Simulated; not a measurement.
# Unnamed-code run on NaAsF6 (R-3, 8 atoms in the cell): self-consistent single point

Method of the run: HSE06, default PAW files made with PBE (plane waves; the unnamed code).

Input as run:

Input for the unnamed code:
```yaml
crystal:
  lattice:
    - [2.521048, 1.455527, 4.656925]
    - [-2.521048, 1.455527, 4.656925]
    - [0.000000, -2.911056, 4.656925]
  atoms:
    - { symbol: Na, position: [0.500000, 0.500000, 0.500000] }
    - { symbol: As, position: [0.000000, 0.000000, 0.000000] }
    - { symbol: F, position: [0.348130, 0.076057, 0.790010] }
    - { symbol: F, position: [0.651870, 0.923943, 0.209990] }
    - { symbol: F, position: [0.790010, 0.348130, 0.076057] }
    - { symbol: F, position: [0.209990, 0.651870, 0.923943] }
    - { symbol: F, position: [0.076057, 0.790010, 0.348130] }
    - { symbol: F, position: [0.923943, 0.209990, 0.651870] }
basis:
  ecutwfc: 420.0
kpoints:
  mp_grid: { grid: [3, 3, 3] }
hamiltonian:
  xc: hse06
  pseudopotentials: { kind: paw }
scf:
  occupations: { method: gaussian, width: 0.01 }
output:
  forces: true
  eigenvalues: true
  stress: true
```

Log, with long lists cut:

```
WARN output.stress: scf.convergence.dr2_threshold = 1e-7 eV (the SCF's general default) is looser than the 8e-10 eV advised for a printed stress (1e-10 eV for …
WARN output.stress: scf.exx.energy_threshold = 1e-6 eV is looser than the 8e-8 eV advised for a stress under a hybrid functional (1e-8 eV for each atom of the …
WARN dft: RAYON_NUM_THREADS=1 ignored (pool sized by the plan → 1); use --threads N
Pseudopotentials: kind: paw
Pseudopotential: Na, paw, valence charge 9
Pseudopotential: As, paw, valence charge 15
Pseudopotential: F, paw, valence charge 7
Crystal: 8 atoms, lattice volume = 102.530 Å³
Basis set: ecut = 420 eV, 2031 PW (Γ), exchange–correlation on 80×80×80 points (8 copies of the dense FFT grid, shifted against one another)
Bands: 41, of which v1, the nominal top of the filled ones, is band 33 counted from 1 (32 counted from 0)
Symmetry: 6 space group operations
Space group: R-3 (ITA 148), of the structure as read, at distance tolerance 4.7e-5 Å
k-points: 6 of 27
PAW frozen core: Na, regenerated for the run's functional, and the local potential with it
PAW frozen core: As, regenerated for the run's functional, and the local potential with it
PAW frozen core: F, regenerated for the run's functional, and the local potential with it
Initial density: superposition of atomic densities (neutral atoms: chi_scale 0, normalization atom), corrected by the library's trained network
Initial wavefunctions: pseudopotential atomic-orbital guess
Eigensolver: davidson
Functional: x = pbe(κ = 0.804, μ = 0.2195149727645171), c = pbe(β = 0.06672455060314922), warm-up for x = pbe(κ = 0.804, μ = 0.2195149727645171) + 0.25 (exact − pbe) at short range (hse, ω = 0.20786987370883472 Å⁻¹), c = pbe(β = [...]
   [... inner SCF lines left out ...]
SCF 1 stopped early in 2 iterations: F = -11194.791298 eV  dr2 = 9.75e-5
Functional: x = pbe(κ = 0.804, μ = 0.2195149727645171) + 0.25 (exact − pbe) at short range (hse, ω = 0.20786987370883472 Å⁻¹), c = pbe(β = 0.06672455060314922); HSE06 as pw.x's `hse` composes it (authors' and Libxc's form: `xc: wpbeh`)
Exchange kernel: α = 0.2500, screened, ω = 0.2079 Å⁻¹, Wigner–Seitz truncation, v(0) = 1023.9405 eV·Å³, q-mesh 3×3×3, nearest image of the exchange supercell L = 15.13 Å, pair-density grid 24×24×24, without the augmentation charges, whose exchange [...]
SCF 2 stopped early in 6 iterations: F = -11195.242674 eV  dr2 = 1.31e-6
hybrid outer 1: dexx = +2.228e-2 eV, tail = 2.32e-4 eV
Exchange kernel: α = 0.2500, screened, ω = 0.2079 Å⁻¹, Wigner–Seitz truncation, v(0) = 1023.9405 eV·Å³, q-mesh 3×3×3, nearest image of the exchange supercell L = 15.13 Å, pair-density grid 24×24×24, without the augmentation charges, whose exchange [...]
SCF 3 converged in 5 iterations: F = -11195.243457 eV  dr2 = 3.67e-9
hybrid outer 2: dexx = +1.190e-6 eV, tail = 5.89e-8 eV, Δε = 4.04e-3 eV (about 1.35e-4 eV left of the loop's levels), ΔF = 1.21e-2 eV/Å (tail 1.81e-3)
Exchange kernel: α = 0.2500, screened, ω = 0.2079 Å⁻¹, Wigner–Seitz truncation, v(0) = 1023.9405 eV·Å³, q-mesh 3×3×3, nearest image of the exchange supercell L = 15.13 Å, pair-density grid 24×24×24, without the augmentation charges, whose exchange [...]
SCF 4 converged in 2 iterations: F = -11195.243457 eV  dr2 = 2.08e-10
hybrid outer 3: dexx = +8.602e-10 eV, tail = 6.39e-10 eV, Δε = 5.60e-5 eV (about 9.12e-6 eV left of the loop's levels), ΔF = 3.23e-4 eV/Å (tail 1.81e-4)
hybrid SCF converged: 3 outer / 13 inner (+2 warm-up), last move |dexx| = 8.60e-10 eV, tail = 6.39e-10 eV
Stability not checked (fock_operator)
Free energy (F): -11195.243457 eV
Frozen-core exchange: fock
Harris-Foulkes:  -11195.243457 eV  (|F-HF|=3.09e-11)
Internal energy: -11195.243457 eV  (E = F + TS)
E sigma→0 (E₀):  -11195.243457 eV
Fermi energy:    2.660408 eV
--- Per-component energies (eV) ---
  E_band       = -1037.600307
  E_kinetic    = 1478.649747
  E_local      = -7818.962844  (includes V_loc(G=0)·N_el)
  E_nonlocal   = -113.278581
  E_hartree    = 3281.410890
  E_xc         = -476.357399
  E_vxc        = -588.579623  (∫ρ·V_xc dr)
  E_exx        = -265.138971  (= α·E_x^exact, valence–valence)
  E_paw        = -3167.568823  (= ΣΔE_a)
  E_vpaw       = -27.984876  (= ΣTr[D̂ρ^β])
  E_aug_tail   = 0.012194  (compensation charges beyond the density's cutoff)
  E_ewald      = -4113.034329
  E_core_change = -0.975343  (= ΣΔE_core)
  E_smearing   = -0.000000  (= −TS)
  E_closure    = -0.000000  (closes the sum)
  Σ components = -11195.243457   (vs F -11195.243457, Δ=0.00e0)
--- Forces (eV/Å), atoms counted from 1 ---
  atom   1  Na    -0.00000000     0.00000000     0.00000000
  atom   2  As    -0.00000000     0.00000000    -0.00000000
  atom   3  F      0.07686153     0.05055142     0.06228505
  atom   4  F     -0.07686153    -0.05055142    -0.06228505
  atom   5  F     -0.08220958     0.04128832     0.06228505
  atom   6  F      0.08220958    -0.04128832    -0.06228505
  atom   7  F      0.00534805    -0.09183975     0.06228504
  atom   8  F     -0.00534805     0.09183975    -0.06228504
  max |Σ_I F_I| component: 1.39e-17 eV/Å
--- Stress (GPa, compression-positive) ---
        3.181707      -0.000000      -0.000000
        0.000000       3.181707      -0.000000
        0.000000      -0.000000       3.311821
  P = ⅓ Tr σ = 3.2251 GPa (32.251 kbar)
  The stress holds the Pulay correction. Without it, at fixed plane waves, as pw.x and ABINIT print it: P = 2.8664 GPa
--- Band table (eV; the first three rows and the last of 6) ---
  k-point 0: bands = ["-50.8855", "-38.9802", "-38.9802", "-38.7446", "-38.7446", "-38.7423", "-25.6678", "-23.9719", "-23.9058", "-23.9058", "-23.0409", "-23.0409", "-21.0359", "-21.0359", "-21.0236", "-10.0918", "-6.1972", "-6.1972", "-6.0725", [...]
  k-point 1: bands = ["-50.8855", "-38.9802", "-38.9801", "-38.7446", "-38.7445", "-38.7422", "-25.6085", "-23.9815", "-23.9323", "-23.8968", "-23.0955", "-23.0776", "-21.0522", "-21.0128", "-21.0033", "-9.9521", "-6.2765", "-6.1153", "-6.0443", [...]
  k-point 2: bands = ["-50.8855", "-38.9801", "-38.9801", "-38.7446", "-38.7445", "-38.7422", "-25.5868", "-23.9794", "-23.9691", "-23.9442", "-23.0781", "-23.0266", "-21.0338", "-21.0284", "-21.0196", "-9.9291", "-6.1781", "-6.0935", "-6.0585", [...]
  k-point 5: bands = ["-50.8855", "-38.9801", "-38.9801", "-38.7446", "-38.7445", "-38.7422", "-25.5757", "-24.0009", "-23.9776", "-23.9195", "-23.0723", "-23.0516", "-21.0354", "-21.0266", "-21.0127", "-9.8760", "-6.2128", "-6.0703", "-6.0364", [...]
```

The run converged, with 15 iterations in all over 4 SCF loops.

The starting cell comes from a database of computed structures (which also holds hypothetical and non-ambient phases and stackings), without a prior relaxation at this level. Its lattice was rescaled by a random factor within 2.5 % of one. With a pressure of about 3 GPa the cell is away from its equilibrium volume at this level. The unnamed code's pressure includes its estimate of the finite-basis (Pulay) stress.

Cost on one core of a shared machine: roughly 40 s.
